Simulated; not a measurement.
# 1T-CdClI monolayer in a perpendicular field, part 3 of 3

Aim: how the 1T-CdClI monolayer screens a field along its normal, and what the field does to its bands. A positive field points along +c.

Plane-wave DFT, PBE-D3(BJ), built-in PAW (set soft_1); PAW set soft_1.

So far, gap on the k-mesh (eV): step 2 (relaxation) 2.42; step 3 (band structure, smearing width 0.02585 eV, field 0) 2.42; step 4 (band structure, smearing width 0.02585 eV, field 0.1 V/Å) 2.44.

## (5) Atoms held, field -0.1 V/Å

input.yaml

```yaml
crystal:
  lattice:
    - [4.0753849371, 0.0, 0.0]
    - [-2.0376924686, 3.5293868858, 0.0]
    - [0.0, 0.0, 21.1616843358]
  atoms:
    - { symbol: I, position: [0.6666666667, 0.3333333333, 0.4252969592] }
    - { symbol: Cd, position: [0.0, 0.0, 0.5105164603] }
    - { symbol: Cl, position: [0.3333333333, 0.6666666667, 0.5747030408] }
kpoints:
  mp_grid: { grid: [12, 12, 1] }
  band_path:
    path: [[0, 0, 0], [0.5, 0, 0], [0.33333333, 0.33333333, 0], [0, 0, 0]]
    npoints: 16
hamiltonian:
  xc: pbe
  dispersion: d3bj
  pseudopotentials: { kind: paw, paw: { folder: soft_1 } }
scf:
  occupations: { method: fermi_dirac, width: 0.02585 }
  convergence: { dr2_threshold: 1.0e-10 }
efield:
  axis: 3
  dipole_correction: true
  ramp_position: 0.9395
  ramp_width: 0.1035
  amplitude: -0.1
output:
  write_potential: true
  write_density: true
  volumetric_format: npy
```

On the command line:

```console
dft run input.yaml --threads 2 --pin off --max-ram 3072MiB --backend cpu --events-out ev --progress --plain --runs-dir out
```

Numbers of over 12 decimals in the logs are rounded to 6 here.

Output:

```text
[...]
Crystal: 3 atoms, lattice volume = 304.381 Å³
Basis set: ecut = 420 eV, 5891 PW (Γ)
Bands: 27, of which v1, the nominal top of the filled ones, is band 22 counted from 1 (21 counted from 0)
Symmetry: 6 space group operations
[...]
k-points: 19 of 144 (time reversal used)
[...]
k-point 0: bands = [... 18 lower, -4.5632, -4.2022, -2.5969, -2.5969, -0.2049, 2.1127, 3.2601, 3.3475, ... 1 higher]
  k-point 1: bands = [... 18 lower, -4.5983, -4.1679, -2.9004, -2.6468, -0.0246, 2.3866, 3.3121, 3.3597, ... 1 higher]
  k-point 2: bands = [... 18 lower, -4.6957, -4.0905, -3.5429, -2.7719, 0.3320, 2.6680, 3.3503, 3.5802, ... 1 higher]
  k-point 18: bands = [... 18 lower, -5.4970, -5.1652, -4.0658, -3.5097, 0.5793, 3.4561, 4.0780, 4.7409, ... 1 higher]
[key lines of the parts left out:]
SCF converged after 12 iterations
Free energy (F): -16850.102555 eV
Fermi energy:    -1.387299 eV
Dipole field:    D = -0.044568 V/Å  (p = -0.074968 e·Å, saw-weighted, corrected)
```

Run time: 17 s. Hardware: 2 threads of Arm Neoverse V1, shared host; peak memory 0.53 GiB; 33 s of CPU time.

The dipole is -0.0750 e·Å, -0.0374 e·Å from its value without field, and the gap 2.392 eV.

## (6) Response, atoms held

This step: plane-wave DFT, PBE-D3(BJ), built-in PAW (set soft_1); response to a field along the normal, atoms held; PAW set soft_1.

The dipoles give the slope, and the difference of two potentials shows where the field is screened.

Numbers from this step:

| Item | Value |
| --- | --- |
| equivalent conductor thickness p/(ε₀AE) | 4.701 Å |
| distance between the outer atoms | 3.162 Å |

The dipole of the cell by applied field:

```
applied field (V/Å)  dipole of the cell (e·Å)
            -0.1000                   -0.0750
             0.0000                   -0.0376
             0.1000                   -2.3e-4
```

Local field over the applied field, running mean. From the potentials at -0.1 and 0.1 V/Å; running mean over 2.5 Å. Table of local field over applied field by z:

```
z (Å)  local field over applied field
 4.11                           0.999
 4.56                           0.998
 5.00                           0.995
 5.44                           0.988
 5.88                           0.969
 6.32                           0.925
 6.76                           0.841
 7.20                           0.713
 7.64                           0.563
 8.08                           0.407
 8.52                           0.265
 8.96                           0.164
 9.41                           0.122
 9.85                           0.125
10.29                           0.141
10.87                           0.172
11.32                           0.203
11.76                           0.249
12.20                           0.328
12.64                           0.442
13.08                           0.578
13.52                           0.716
13.96                           0.837
14.40                           0.924
14.84                           0.969
15.28                           0.989
15.72                           0.996
16.17                           0.999
16.61                           1.000
17.05                           1.000
```

Electrons, planar mean, per unit field. Table of induced electron density by z:

```
z (Å)  induced electron density (e/Å³ per V/Å)
 4.11                                   2.1e-6
 4.41                                   4.3e-6
 4.85                                   1.3e-5
 5.14                                   2.6e-5
 5.58                                   7.4e-5
 5.88                                   1.4e-4
 6.17                                   2.7e-4
 6.61                                   6.6e-4
 6.91                                  0.00115
 7.20                                  0.00189
 7.64                                  0.00322
 7.94                                  0.00352
 8.38                                  0.00190
 8.67                                  0.00121
 8.96                                   7.7e-4
 9.41                                  -3.6e-5
 9.70                                  -5.8e-4
 9.99                                 -0.00125
10.43                                  -8.3e-4
10.73                                  -2.1e-4
11.17                                   6.1e-4
11.46                                   5.0e-4
11.76                                  -2.4e-4
12.20                                 -0.00111
12.49                                 -0.00179
12.79                                 -0.00291
13.23                                 -0.00296
13.52                                 -0.00206
13.96                                  -9.3e-4
14.25                                  -5.0e-4
14.55                                  -2.6e-4
14.99                                  -9.2e-5
15.28                                  -4.4e-5
15.58                                  -2.1e-5
16.02                                  -6.6e-6
16.31                                  -3.0e-6
16.75                                  -9.4e-7
17.05                                  -4.3e-7
```

The smaller of the gaps on the path and on the k-mesh, counted as 0 under 0.03 eV. The gap by applied field:

```
applied field (V/Å)  gap (eV)
            -0.1000      2.39
             0.0000      2.42
             0.1000      2.44
```

By hand: between -0.1 and 0.1 V/Å the dipole changes by 0.07474 e·Å, a slope of 0.3737 e·Å²/V. A perfect conductor of thickness t has p = ε₀AEt, so t = 180.95 × 0.3737 / 14.384 = 4.70 Å (e/ε₀ = 180.95 V·Å, A in Å²).

The induced dipole is that of a conductor 4.70 Å thick.

## (7) Summary of results

| Property | Result |
| --- | --- |
| gap without field | 2.42 eV |
| ionisation energy, upper face | 6.50 eV |
| electron affinity, upper face | 4.08 eV |
| step between the vacuum levels | 0.473 eV |
| equivalent conductor thickness, atoms held | 4.70 Å |

In words: The induced dipole equals that of a perfect conductor 4.70 Å thick, while the outer atoms lie 3.16 Å apart; an out-of-plane ε follows only once a thickness t is chosen, by 1 − 1/ε = 4.70 Å / t. The two faces differ: the vacuum level above lies 0.47 eV higher than the one below. The gap goes from 2.42 eV to 2.39 eV at -0.1 V/Å. Semilocal functionals give gaps that are too small, and excitons are not included. Spin-orbit coupling is left out, which matters for the bands of elements this heavy.

[Logs are printed without paths, hosts, clocks, repeated set-up lines and the standing remarks that a program may print on its own settings, such as how far it seeks lower states.]

[Hosts, paths, dates, database ids (printed as entryN), source tags and the programs' standing remarks are cut or masked in the printed files.]

[Maps of the electrostatic potential energy from the program leave out the sawtooth potential of an applied field or a dipole correction, so their vacuum need not be flat; planar profiles and work functions include it.]
